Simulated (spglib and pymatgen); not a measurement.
```cif
data_GdIr3
_chemical_formula_sum 'Gd1 Ir3'
_space_group_name_H-M_alt 'Pm-3m'
_space_group_IT_number 221
_space_group_name_Hall '-P 4 2 3'
_cell_length_a 4.05643
_cell_length_b 4.05643
_cell_length_c 4.05643
_cell_angle_alpha 90.000
_cell_angle_beta 90.000
_cell_angle_gamma 90.000
loop_
_atom_site_label
_atom_site_type_symbol
_atom_site_symmetry_multiplicity
_atom_site_Wyckoff_symbol
_atom_site_fract_x
_atom_site_fract_y
_atom_site_fract_z
_atom_site_occupancy
Gd1 Gd 1 a 0.00000 0.00000 0.00000 1
Ir1 Ir 3 c 0.00000 0.50000 0.50000 1
```

Question: Which lines does a powder of this crystal give with Cu Kα1 radiation (λ = 1.54056 Å)?

Answer: Simulated powder pattern, Cu Kα1, λ = 1.54056 Å (kinematic, ideal powder, no thermal factors, no anomalous dispersion; the 30 strongest lines at most, above 1 %, up to 2θ = 90°):

```tsv
2θ (°)	d (Å)	I/Imax (%)	hkl
38.40	2.342	100	(111)
44.64	2.028	49	(200)
64.97	1.434	33	(220)
78.07	1.223	40	(311)
82.26	1.171	12	(222)
```

Structure: Materials Project mp-510400, relaxed with DFT. By spglib and pymatgen, symprec 0.01 Å.
